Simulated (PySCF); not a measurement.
Bonds broken one at a time in the series CF3-X. Gas-phase values, no solvent. One relaxed conformer stands for each flexible species; it need not be the lowest. Strings in code marks are SMILES.

Computed with PBE-D3(BJ)/def2-TZVP // B3LYP-D3(BJ)/def2-TZVP (PySCF). All candidates: neutral, multiplicity 2. 

```json
{
  "highest_occupied_spin_orbital": "-4.64 eV",
  "dipole_moment": "0.39 D"
}
```

**Question.** Identify which member has these values.
A. `F[C](F)[GeH3]`
B. `[AlH2]`
C. `F[C](F)[SiH3]`
D. `F[C](F)I`

**Answer.** B, `[AlH2]`. The others give `F[C](F)I`: -5.57 eV, 0.36 D; `F[C](F)[SiH3]`: -4.70 eV, 1.26 D; `F[C](F)[GeH3]`: -4.71 eV, 1.50 D
